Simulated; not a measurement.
## Cd3PI2Br: complex band structure

A new crystal, Cd3PI2Br: structure, gap and complex bands. It is built by putting Br for part of the I in the Cd3PI3 structure of space group Pm, with the volume rescaled by atomic radii. The parent structure comes from the Materials Project.

Program: an electronic-structure code. Level of theory: r2SCAN DFT, plane waves, PAW files, in the first sound run; inputs show where later runs differ. Results are calculated unless marked as measured.

The structure was built from a prototype and need not be the compound's stable phase.

## (1) The structure

It takes space group Pm (No. 6, monoclinic). Conventional cell: a = 7.288 Å, b = 4.411 Å, c = 7.719 Å, α = 90.00°, β = 90.51°, γ = 90.00°. Cd has 2 P at 2.47 Å and 2 I at 2.98 to 3.00 Å nearest. Cd has 1 P at 2.45 Å and 1 Br at 2.80 Å and 2 I at 2.91 Å nearest. Cd has 1 P at 2.46 Å and 1 Br at 2.79 Å and 2 I at 2.92 Å nearest. Nearest to P lie 4 Cd at 2.45 to 2.47 Å. Nearest to I lie 3 Cd at 2.92 to 2.98 Å. Br has 2 Cd at 2.79 to 2.80 Å nearest. It derives from Cd3PI3. Br for part of the I in the Cd3PI3 structure of space group Pm. Farther neighbours and most contacts between anions are not listed.

Structure file:

```cif
data_structure
_symmetry_space_group_name_H-M 'Pm'
_symmetry_Int_Tables_number 6
_cell_length_a 7.2877
_cell_length_b 4.4109
_cell_length_c 7.7188
_cell_angle_alpha 90.000
_cell_angle_beta 90.506
_cell_angle_gamma 90.000
_cell_volume 248.11
loop_
_atom_site_label
_atom_site_type_symbol
_atom_site_symmetry_multiplicity
_atom_site_Wyckoff_symbol
_atom_site_fract_x
_atom_site_fract_y
_atom_site_fract_z
_atom_site_occupancy
Cd1 Cd 1 a 0.46971 0.00000 0.29190 1
Cd2 Cd 1 b 0.49397 0.50000 0.88148 1
Cd3 Cd 1 b 0.03910 0.50000 0.14970 1
P1 P 1 b 0.37586 0.50000 0.17823 1
I1 I 1 a 0.87539 0.00000 0.34198 1
Br1 Br 1 b 0.87257 0.50000 0.82257 1
I2 I 1 a 0.36539 0.00000 0.66747 1
```

## (2) Cell and atoms at rest

The substituted atoms don't fit the parent's cell, so cell and atoms relax together. A small smearing keeps the run stable in case the gap closes on the way.

Input file input.yaml:

```yaml
crystal:
  lattice:
    - [7.2876603641, 0.0, 0.0]
    - [0.0, 4.4108890007, 0.0]
    - [-0.0681908364, 0.0, 7.7184950474]
  atoms:
    - { symbol: Cd, position: [0.46971279, 0.0, 0.29189854] }
    - { symbol: Cd, position: [0.49397173, 0.5, 0.88147957] }
    - { symbol: Cd, position: [0.03910471, 0.5, 0.14969786] }
    - { symbol: P, position: [0.37586497, 0.5, 0.17823211] }
    - { symbol: I, position: [0.87538871, 0.0, 0.34198192] }
    - { symbol: Br, position: [0.87257352, 0.5, 0.82257395] }
    - { symbol: I, position: [0.36538657, 0.0, 0.66747104] }
kpoints:
  mp_grid: { grid: [4, 6, 4] }
scf:
  occupations: { method: gaussian, width: 0.03 }
hamiltonian:
  xc: r2scan
output:
  forces: true
  stress: true
relax:
  f_tol: 0.02
  max_steps: 60
  cell: {}
```

Command:

```console
> dft run input.yaml --threads 2 --pin off --max-ram 4096MiB --backend cpu --events-out ev --progress --plain --runs-dir out
```

Numbers of over 12 decimals in the logs are rounded to 6 here.

The log of the run:

```text
Engine: dft, aarch64-unknown-linux-gnu
Pseudopotentials: kind: paw
Pseudopotential: Cd, paw, valence charge 20, recommended cutoff 500 eV (meta_gga), Cd.paw
Pseudopotential: P, paw, valence charge 5, recommended cutoff 500 eV (meta_gga), P.paw
Pseudopotential: I, paw, valence charge 17, recommended cutoff 500 eV (meta_gga), I.paw
Pseudopotential: Br, paw, valence charge 7, recommended cutoff 500 eV (meta_gga), Br.paw
Functional definition: r2SCAN
  parameter k0 = 0.174
  parameter k1 = 0.065
  parameter a1 = 4.9479
  exchange = r2scan_x(k0 = k0, k1 = k1, a1 = a1)
  correlation = r2scan_c
Crystal: 7 atoms, lattice volume = 248.111 Å³
Basis set: ecut = 500 eV, 6263 PW (Γ), exchange–correlation on 216×144×240 points (64 copies of the dense FFT grid, shifted against one another)
Bands: 64, of which v1, the nominal top of the filled ones, is band 53 counted from 1 (52 counted from 0)
Symmetry: 2 space group operations
Space group: Pm (ITA 6), of the structure as read, at distance tolerance 6.3e-5 Å
k-points: 40 of 96 (time reversal used)
Non-local potential: Cd, projectors of the file, l = 0: 3, l = 1: 2, l = 2: 2, l = 3: 1
Non-local potential: P, projectors of the file, l = 0: 2, l = 1: 2, l = 2: 2
Non-local potential: I, projectors of the file, l = 0: 2, l = 1: 2, l = 2: 2, l = 3: 2
Non-local potential: Br, projectors of the file, l = 0: 2, l = 1: 2, l = 2: 2
PAW form: soft (Blöchl's): semilocal exchange-correlation on the pseudo side does not see the compensation charge
PAW frozen core: Cd, regenerated for the run's functional (the file was generated under x = pbe(κ = 0.804, μ = 0.219515), c = pbe(β = 0.066725))
PAW frozen core: P, regenerated for the run's functional (the file was generated under x = pbe(κ = 0.804, μ = 0.219515), c = pbe(β = 0.066725))
PAW frozen core: I, regenerated for the run's functional (the file was generated under x = pbe(κ = 0.804, μ = 0.219515), c = pbe(β = 0.066725))
PAW frozen core: Br, regenerated for the run's functional (the file was generated under x = pbe(κ = 0.804, μ = 0.219515), c = pbe(β = 0.066725))
PAW one-centre angular grid: Cd, 590 points (default); XC on 160 Gauss nodes
PAW one-centre angular grid: P, 302 points (default); XC on 160 Gauss nodes
PAW one-centre angular grid: I, 590 points (default); XC on 160 Gauss nodes
PAW one-centre angular grid: Br, 302 points (default); XC on 160 Gauss nodes
Initial density: superposition of atomic densities (neutral atoms: chi_scale 0, normalization atom), corrected by the library's trained network
Initial wavefunctions: pseudopotential atomic-orbital guess
Functional: x = r2scan, c = r2scan; τ floored in thin density (d = 2e-4 eV/Å³)
SCF iter   1: F=—  HF=-43416.737627 eV  |F-HF|=—  |Δ(HF+E_count)|=         —  Δρ=4.47e-3  dr2=5.19e-2  dr2_τ=3.96e-2  ethr=1.77e-3  ⟨swp⟩=8.2  Hψ=11379  notcnv=0  defer=11
preconditioner: auto → Resta (q_TF=auto, 2.368 Å⁻¹)  ε∞=3.5  [insulator: Δε(μ)=1.779 eV  Ē_g=11.809 eV  σ=0.030 eV  W_gap=1.00  n_scr=56 (ndim 8)  ℏωp=18.6 eV  f_vac=0.204  D(μ)=0.00/eV (n_scr^D=0)  ε∞_Penn≈3.5]
SCF iter   2: F=—  HF=-43416.754048 eV  |F-HF|=—  |Δ(HF+E_count)|=   1.64e-2  Δρ=2.30e-3  dr2=9.68e-3  dr2_τ=1.32e-3  ethr=4.90e-5  ⟨swp⟩=2.4  Hψ=4453  notcnv=0  defer=235
SCF iter   3: F=—  HF=-43416.755858 eV  |F-HF|=—  |Δ(HF+E_count)|=   1.81e-3  Δρ=6.33e-4  dr2=1.17e-3  dr2_τ=5.72e-5  ethr=9.13e-6  ⟨swp⟩=2.0  Hψ=4170  notcnv=0  defer=155
automatic band count: iteration 3 solves 62 bands in place of 64: the levels show a gap, and the empty bands left out lie too high to hold charge; the band table lists the bands solved (type scf.n_extra_bands for more)
SCF iter   4: F=—  HF=-43416.756106 eV  |F-HF|=—  |Δ(HF+E_count)|=   2.48e-4  Δρ=1.53e-4  dr2=9.35e-5  dr2_τ=3.15e-6  ethr=1.10e-6  ⟨swp⟩=2.0  Hψ=3525  notcnv=0  defer=155
SCF iter   5: F=—  HF=-43416.756191 eV  |F-HF|=—  |Δ(HF+E_count)|=   8.45e-5  Δρ=5.72e-5  dr2=1.32e-5  dr2_τ=3.37e-7  ethr=8.82e-8  ⟨swp⟩=2.3  Hψ=4396  notcnv=0  defer=155
SCF iter   6: F=—  HF=-43416.756196 eV  |F-HF|=—  |Δ(HF+E_count)|=   5.39e-6  Δρ=2.94e-5  dr2=1.89e-6  dr2_τ=8.38e-8  ethr=1.25e-8  ⟨swp⟩=2.0  Hψ=3820  notcnv=0  defer=155
SCF iter   7: F=—  HF=-43416.756196 eV  |F-HF|=—  |Δ(HF+E_count)|=   2.54e-8  Δρ=7.76e-6  dr2=1.93e-7  dr2_τ=5.55e-9  ethr=1.78e-9  ⟨swp⟩=2.0  Hψ=4325  notcnv=0  defer=155
SCF iter   8: F=-43416.756196 eV  HF=-43416.756196 eV  |F-HF|=2.40e-9  |Δ(HF+E_count)|=   1.09e-7  Δρ=2.03e-6  dr2=1.34e-8  dr2_τ=7.90e-10  ethr=9.43e-11  ⟨swp⟩=5.0  Hψ=8581  notcnv=0
SCF 1 converged in 8 iterations: F = -43416.756196 eV  dr2 = 1.34e-8
  greatest PAW one-centre occupation: 1.001 electrons in one spin orbital (limit 2), on the Cd atom at site 2 (counted from 0), in its partial waves of l = 1
relax step   1: F+E_penalty+E_count = -43416.75619610 eV  Δ(F+E_penalty+E_count) = +0.000e0 eV  max|allowed force component| = 5.946e-1 eV/Å  Δτ_max = 0.0000 Å  P = -0.078 GPa  Ω = 248.111 Å³  (8 SCF iters, dr2 threshold 1.00e-7 eV, accepted)
Crystal: 7 atoms, lattice volume = 251.728 Å³
Basis set: ecut = 500 eV, 6389 PW (Γ), exchange–correlation on 216×144×240 points (64 copies of the dense FFT grid, shifted against one another)
Initial density: handed on by an earlier stage of this run
Initial wavefunctions: those handed on with the density
iter 1 solved again at ethr=6.81e-5 eV; its pass at ethr=3.10e-3 eV (dr2=7.22e-2 eV) is discarded
SCF iter   1: F=—  HF=-43416.453858 eV  |F-HF|=—  |Δ(HF+E_count)|=         —  Δρ=4.83e-3  dr2=7.51e-2  dr2_τ=7.57e-1  ethr=6.81e-5  ⟨swp⟩=3.0  Hψ=12118  notcnv=0
automatic band count: iteration 1 solves 61 bands in place of 64: the levels show a gap, and the empty bands left out lie too high to hold charge; the band table lists the bands solved (type scf.n_extra_bands for more)
preconditioner: auto → Resta (q_TF=auto, 2.362 Å⁻¹)  ε∞=3.7  [insulator: Δε(μ)=1.798 eV  Ē_g=11.145 eV  σ=0.030 eV  W_gap=1.00  n_scr=56 (ndim 8)  ℏωp=18.4 eV  f_vac=0.219  D(μ)=0.00/eV (n_scr^D=0)  ε∞_Penn≈3.7]
SCF iter   2: F=—  HF=-43416.845851 eV  |F-HF|=—  |Δ(HF+E_count)|=   3.92e-1  Δρ=1.92e-3  dr2=1.34e-2  dr2_τ=6.33e-4  ethr=6.81e-5  ⟨swp⟩=4.2  Hψ=5409  notcnv=0
SCF iter   3: F=—  HF=-43416.843898 eV  |F-HF|=—  |Δ(HF+E_count)|=   1.95e-3  Δρ=7.42e-4  dr2=1.43e-3  dr2_τ=1.11e-4  ethr=1.27e-5  ⟨swp⟩=2.1  Hψ=4254  notcnv=0
SCF iter   4: F=—  HF=-43416.844103 eV  |F-HF|=—  |Δ(HF+E_count)|=   2.06e-4  Δρ=2.76e-4  dr2=3.07e-4  dr2_τ=7.65e-6  ethr=1.35e-6  ⟨swp⟩=2.0  Hψ=3663  notcnv=0
[...]
Crystal: 7 atoms, lattice volume = 251.845 Å³
iter 1 solved again at ethr=1.52e-5 eV; its pass at ethr=3.10e-3 eV (dr2=1.61e-2 eV) is discarded
SCF iter   1: F=—  HF=-43416.712034 eV  |F-HF|=—  |Δ(HF+E_count)|=         —  Δρ=2.56e-3  dr2=1.90e-2  dr2_τ=2.96e-1  ethr=1.52e-5  ⟨swp⟩=3.1  Hψ=10793  notcnv=0
automatic band count: iteration 1 solves 61 bands in place of 64: the levels show a gap, and the empty bands left out lie too high to hold charge; the band table lists the bands solved (type scf.n_extra_bands for more)
preconditioner: auto → Resta (q_TF=auto, 2.362 Å⁻¹)  ε∞=3.7  [insulator: Δε(μ)=1.824 eV  Ē_g=11.170 eV  σ=0.030 eV  W_gap=1.00  n_scr=60 (ndim 8)  ℏωp=18.4 eV  f_vac=0.216  D(μ)=0.00/eV (n_scr^D=0)  ε∞_Penn≈3.7]
SCF iter   2: F=—  HF=-43416.849319 eV  |F-HF|=—  |Δ(HF+E_count)|=   1.37e-1  Δρ=1.01e-3  dr2=1.44e-3  dr2_τ=3.27e-4  ethr=1.52e-5  ⟨swp⟩=3.1  Hψ=5288  notcnv=0
SCF iter   3: F=—  HF=-43416.849559 eV  |F-HF|=—  |Δ(HF+E_count)|=   2.40e-4  Δρ=4.85e-4  dr2=3.69e-4  dr2_τ=4.62e-5  ethr=1.36e-6  ⟨swp⟩=2.0  Hψ=4543  notcnv=0
SCF iter   4: F=—  HF=-43416.849770 eV  |F-HF|=—  |Δ(HF+E_count)|=   2.11e-4  Δρ=1.52e-4  dr2=6.76e-5  dr2_τ=2.32e-6  ethr=3.48e-7  ⟨swp⟩=2.0  Hψ=4531  notcnv=0
SCF iter   5: F=—  HF=-43416.849778 eV  |F-HF|=—  |Δ(HF+E_count)|=   8.38e-6  Δρ=5.29e-5  dr2=8.38e-6  dr2_τ=1.57e-7  ethr=6.38e-8  ⟨swp⟩=2.0  Hψ=3670  notcnv=0
SCF iter   6: F=—  HF=-43416.849779 eV  |F-HF|=—  |Δ(HF+E_count)|=   4.35e-7  Δρ=2.34e-5  dr2=1.33e-6  dr2_τ=3.38e-8  ethr=7.90e-9  ⟨swp⟩=2.0  Hψ=4307  notcnv=0
SCF iter   7: F=-43416.849779 eV  HF=-43416.849779 eV  |F-HF|=2.22e-9  |Δ(HF+E_count)|=   6.13e-8  Δρ=3.88e-6  dr2=5.77e-8  dr2_τ=2.13e-9  ethr=5.92e-10  ⟨swp⟩=5.0  Hψ=8557  notcnv=0
SCF 3 converged in 7 iterations: F = -43416.849779 eV  dr2 = 5.77e-8
relax step   3: F+E_penalty+E_count = -43416.84977874 eV  Δ(F+E_penalty+E_count) = -5.495e-3 eV  max|allowed force component| = 3.901e-2 eV/Å  Δτ_max = 0.0302 Å  P = -0.028 GPa  Ω = 251.845 Å³  energy of the carried Pulay correction = -8.680e-4 eV  (7 SCF iters, dr2 threshold 6.27e-7 eV, accepted)
[...]
relax step   4: F+E_penalty+E_count = -43416.85119861 eV  Δ(F+E_penalty+E_count) = -1.420e-3 eV  max|allowed force component| = 2.298e-2 eV/Å  Δτ_max = 0.0223 Å  P = -0.017 GPa  Ω = 251.558 Å³  energy of the carried Pulay correction = -8.016e-4 eV  (7 SCF iters, dr2 threshold 9.51e-8 eV, accepted)
[...]
relax step   5: F+E_penalty+E_count = -43416.85233474 eV  Δ(F+E_penalty+E_count) = -1.136e-3 eV  max|allowed force component| = 1.930e-2 eV/Å  Δτ_max = 0.0301 Å  P = +0.021 GPa  Ω = 251.092 Å³  energy of the carried Pulay correction = -6.939e-4 eV  (8 SCF iters, dr2 threshold 3.30e-8 eV, accepted)
Initial wavefunctions: pseudopotential atomic-orbital guess (no wavefunctions were taken with the density)
iter 1 solved again at ethr=7.27e-7 eV; its pass at ethr=3.10e-3 eV (dr2=7.71e-4 eV) is discarded
SCF iter   1: F=—  HF=-43416.852742 eV  |F-HF|=—  |Δ(HF+E_count)|=         —  Δρ=8.16e-5  dr2=4.45e-7  dr2_τ=2.17e-6  ethr=7.27e-7  ⟨swp⟩=3.7  Hψ=17987  notcnv=0
eigensolver tolerance schedule: the retry pair's looser diagonalisation over-reported the residual by 1730.80 of it (diagonalisation noise at 0.68 of the residual, at the tolerance the schedule requests for it); recorded, not acted on — ethr = c·dr2/N_el stays at c = 1.0e-1
preconditioner: auto → Resta (q_TF=auto, 2.363 Å⁻¹)  ε∞=3.4  [insulator: Δε(μ)=1.822 eV  Ē_g=11.804 eV  σ=0.030 eV  W_gap=1.00  n_scr=60 (ndim 8)  ℏωp=18.5 eV  f_vac=0.215  D(μ)=0.00/eV (n_scr^D=0)  ε∞_Penn≈3.4]
SCF iter   2: F=—  HF=-43416.853078 eV  |F-HF|=—  |Δ(HF+E_count)|=   3.36e-4  Δρ=4.12e-5  dr2=1.14e-7  dr2_τ=1.57e-6  ethr=4.20e-10  ⟨swp⟩=4.2  Hψ=6543  notcnv=0
SCF iter   3: F=—  HF=-43416.853083 eV  |F-HF|=—  |Δ(HF+E_count)|=   5.23e-6  Δρ=3.32e-6  dr2=4.78e-9  dr2_τ=1.08e-8  ethr=1.08e-10  ⟨swp⟩=2.0  Hψ=3800  notcnv=0
SCF iter   4: F=—  HF=-43416.853083 eV  |F-HF|=—  |Δ(HF+E_count)|=   3.59e-8  Δρ=6.09e-7  dr2=5.59e-10  dr2_τ=1.72e-10  ethr=4.51e-12  ⟨swp⟩=2.4  Hψ=3830  notcnv=0
SCF iter   5: F=-43416.853083 eV  HF=-43416.853083 eV  |F-HF|=2.91e-11  |Δ(HF+E_count)|=  1.46e-10  Δρ=1.86e-7  dr2=6.37e-11  dr2_τ=8.78e-12  ethr=1.00e-12  ⟨swp⟩=6.0  Hψ=10215  notcnv=0
SCF 6 converged in 5 iterations: F = -43416.853083 eV  dr2 = 6.37e-11
  greatest PAW one-centre occupation: 1.002 electrons in one spin orbital (limit 2), on the Cd atom at site 2 (counted from 0), in its partial waves of l = 1
relax step   6: F+E_penalty+E_count = -43416.85308314 eV  Δ(F+E_penalty+E_count) = -7.484e-4 eV  max|allowed force component| = 1.930e-2 eV/Å  Δτ_max = 0.0000 Å  P = +0.023 GPa  Ω = 251.092 Å³  stress off target by 4.71e-2 GPa  SCF on the basis re-selected at this cell (its energy is not comparable with the rows above)  (5 SCF iters)
basis re-selected at this cell: Δ(F+E_penalty+E_count) = -7.484e-4 eV, ΔP = +0.002 GPa vs the last step (what re-selecting the basis moved, of the pressure what is left beyond the Pulay correction that the steps carried, after the strain that the cell walked since its last selection, with what the two solves' SCF thresholds leave and, on support functions, any second-order correction that the steps lacked; it is no m [...]
SCF converged after 5 iterations
Free energy (F): -43416.853083 eV
Harris-Foulkes:  -43416.853083 eV  (|F-HF|=2.91e-11)
Internal energy: -43416.853083 eV  (E = F + TS)
E sigma→0 (E₀):  -43416.853083 eV
Fermi energy:    5.607486 eV
--- Per-component energies (eV) ---
  E_band       = -2596.580209
  E_kinetic    = 2094.640102
  E_local      = -18406.736977  (includes V_loc(G=0)·N_el)
  E_nonlocal   = 25.399861
  E_hartree    = 8682.374610
  E_xc         = -1053.890708
  E_vxc        = -1194.350774  (∫ρ·V_xc dr)
  E_paw        = -24841.972562  (= ΣΔE_a)
  E_vpaw       = -2557.726676  (= ΣTr[D̂ρ^β])
  E_aug_tail   = -0.000036  (compensation charges beyond the density's cutoff)
  E_vtau       = 77.445016  (kinetic-family band-sum trace: ∫τ·v_τ [+ j·A + Jᵃ·Aᵃ] dr)
  E_ewald      = -9914.870131
  E_core_change = -1.797242  (= ΣΔE_core)
  E_smearing   = -0.000000  (= −TS)
  E_closure    = -0.000000  (closes the sum)
  Σ components = -43416.853083   (vs F -43416.853083, Δ=0.00e0)
--- Forces (eV/Å), atoms counted from 1 ---
  atom   1  Cd    -0.00162173    -0.00000000    -0.00000368
  atom   2  Cd     0.01930119    -0.00000000    -0.00139729
  atom   3  Cd    -0.00208616    -0.00000000    -0.00153200
  atom   4  P      0.00053943     0.00000000     0.00644328
  atom   5  I     -0.00542332     0.00000000     0.00188803
  atom   6  Br    -0.01116876    -0.00000000    -0.00662685
  atom   7  I      0.00046075     0.00000000     0.00122833
  max |Σ_I F_I| component: 1.40e-6 eV/Å
--- Stress (GPa, compression-positive) ---
       -0.002000       0.000000       0.002777
        0.000000       0.047062       0.000000
        0.002777       0.000000       0.023678
  P = ⅓ Tr σ = 0.0229 GPa (0.229 kbar)
--- Relaxed structure (5 steps of the walk, 5 accepted, 1 SCFs on fresh bases) ---
  F+E_penalty+E_count = -43416.85308314 eV   max|allowed force component| = 1.930e-2 eV/Å   (the final SCF, on the basis selected at the relaxed cell)
  cell:  # Å, volume = 251.0922 Å³
    - [7.273873, 0.0, -0.046724]
    - [0.0, 4.461061, 0.0]
    - [-0.117548, 0.0, 7.738767]
  atoms:
    - { symbol: Cd, position: [0.463829, 0.0, 0.296499] }
    - { symbol: Cd, position: [0.505616, 0.5, 0.885893] }
    - { symbol: Cd, position: [0.036228, 0.5, 0.136295] }
    - { symbol: P, position: [0.375257, 0.5, 0.178441] }
    - { symbol: I, position: [0.875637, 0.0, 0.331217] }
    - { symbol: Br, position: [0.864960, 0.5, 0.831587] }
    - { symbol: I, position: [0.370476, 0.0, 0.673403] }
```

Run time: 4.6 min. Hardware: 2 threads of Arm Neoverse V2, shared host; peak memory 1.2 GiB; 9.1 min of CPU time.

Step by step:

```tsv
step	energy less that of the first step (eV)	largest force component (eV/Å)	pressure (GPa)	volume (Å³)
1	0.0000	0.5946	-0.08	248.11
2	-0.0881	0.1002	0.09	251.73
3	-0.0936	0.0390	-0.03	251.85
4	-0.0950	0.0230	-0.02	251.56
5	-0.0961	0.0193	0.02	251.09
6*	-0.0969	0.0193	0.02	251.09
```

Relaxation steps marked * repeat the geometry before them on a plane-wave basis chosen anew for their cell, so energy and pressure can jump there.

The run keeps the 2 symmetry operations that it works with, so distortions that break them were not tested.

```tsv
cell as run	before	after	change
a (Å)	7.288	7.274	-0.2 %
b (Å)	4.411	4.461	+1.1 %
c (Å)	7.719	7.740	+0.3 %
β (°)	90.51	91.24	+0.8 %
volume (Å³/atom)	35.44	35.87	+1.2 %
```

The atoms that moved most (Å, as changes of fractional coordinates times the final cell):

```tsv
atom	dx	dy	dz	length
Cd3	-0.019	0.000	-0.104	0.105
Cd2	0.084	0.000	0.034	0.091
Br6	-0.056	0.000	0.070	0.090
I5	0.003	0.000	-0.083	0.083
I7	0.036	0.000	0.046	0.058
Cd1	-0.043	0.000	0.036	0.056
```

This step gave:

```yaml
free_energy: -43416.8531 eV
fermi_energy: 5.607 eV
pressure: 0.02291 GPa
```

The largest force component on a free atom ends at 0.019 eV/Å.

## (3) The bulk crystal and its band edges

The energy window and the wavevectors of the next steps follow from the band edges, so these are searched first, off the mesh as well.

Input file input.yaml:

```yaml
crystal:
  lattice:
    - [7.2738730233, 0.0, -0.0467241987]
    - [0.0, 4.4610609072, 0.0]
    - [-0.1175482855, 0.0, 7.7387672206]
  atoms:
    - { symbol: Cd, position: [0.463829152, 0.0, 0.2964991886] }
    - { symbol: Cd, position: [0.5056163579, 0.5, 0.8858930295] }
    - { symbol: Cd, position: [0.0362283084, 0.5, 0.1362950943] }
    - { symbol: P, position: [0.3752568524, 0.5, 0.1784406838] }
    - { symbol: I, position: [0.8756366555, 0.0, 0.3312166057] }
    - { symbol: Br, position: [0.8649601713, 0.5, 0.8315869628] }
    - { symbol: I, position: [0.3704755025, 0.0, 0.6734034253] }
kpoints:
  mp_grid: { grid: [4, 6, 4] }
  band_path: { path: [VBM, CBM], npoints: 30 }
scf:
  occupations: { method: fixed }
hamiltonian:
  xc: r2scan
output:
  eigenvalues: true
  write_potential: true
  write_density: true
  volumetric_format: npy
```

The log of the run:

```text
[...]
Crystal: 7 atoms, lattice volume = 251.092 Å³
Basis set: ecut = 500 eV, 6365 PW (Γ), exchange–correlation on 216×144×240 points (64 copies of the dense FFT grid, shifted against one another)
Bands: 64, of which v1, the nominal top of the filled ones, is band 53 counted from 1 (52 counted from 0)
Symmetry: 2 space group operations
[...]
k-points: 40 of 96 (time reversal used)
[...]
SCF iter   1: F=—  HF=-43416.832649 eV  |F-HF|=—  |Δ(HF+E_count)|=         —  Δρ=4.32e-3  dr2=4.28e-2  dr2_τ=3.96e-2  ethr=1.77e-3  ⟨swp⟩=5.0  Hψ=8639  notcnv=0  defer=338
[...]
SCF iter   8: F=-43416.853083 eV  HF=-43416.853083 eV  |F-HF|=3.83e-9  |Δ(HF+E_count)|=   2.15e-8  Δρ=1.53e-6  dr2=7.22e-9  dr2_τ=2.96e-10  ethr=9.43e-11  ⟨swp⟩=3.0  Hψ=5063  notcnv=0
SCF 1 converged in 8 iterations: F = -43416.853083 eV  dr2 = 7.22e-9
[...]
NSCF: frozen V_eff on 80 k-points
[...]
SCF converged after 8 iterations
Free energy (F): -43416.853083 eV
[...]
Internal energy: -43416.853083 eV  (E = F + TS)
E sigma→0 (E₀):  -43416.853083 eV
Fermi energy:    4.696754 eV
[...]
--- Band table (eV; the first three rows and the last of 40) ---
  k-point 0: bands = [... 49 lower, 3.3513, 4.2150, 4.5823, 4.6968, 6.5183, 7.6214, 8.0761, 9.3745, ... 7 higher]
  k-point 1: bands = [... 49 lower, 3.3720, 3.8125, 4.3057, 4.6309, 7.0507, 7.8869, 8.1621, 9.5420, ... 7 higher]
  k-point 2: bands = [... 49 lower, 3.3417, 3.4004, 4.2685, 4.5631, 7.4668, 8.1059, 8.2867, 9.7397, ... 7 higher]
  k-point 39: bands = [... 49 lower, 3.1978, 3.4028, 3.7435, 3.8782, 7.7232, 7.9083, 7.9524, 8.2096, ... 7 higher]
```

Run time: 4 min. Hardware: 2 threads; peak memory 1.4 GiB; 8.1 min of CPU time.

Numbers from this step:

```yaml
fermi_energy: 4.697 eV
gap_on_the_k_mesh: 1.822 eV
gap_on_path: 1.822 eV, by band count; negative where bands overlap
direct_gap_on_path: 1.822 eV
edge_places_on_path: 0, 0 1/A along the path
```

Levels at VBM (eV): -7.96, -7.94, -7.89, -7.87, -7.82, -7.02, -4.30, -4.06, -3.13, -2.83, -2.08, -1.64, -1.50, -1.46, -1.35, -0.48, -0.11, 0.00, 1.82, 2.92, 3.38, 4.68, 5.19, 5.99, 6.24, 6.25, 6.57, 7.14, 7.95.

The searched edges give 1.82 eV, as on the mesh.

(Continued in part 2 of 2.)

[Logs are printed without paths, hosts, clocks, repeated set-up lines and the standing remarks that a program may print on its own settings, such as how far it seeks lower states.]

[Hosts, paths, dates, database ids (printed as entryN), source tags and the programs' standing remarks are cut or masked in the printed files.]

[New means built here by substitution; the compound itself may be known and measured.]
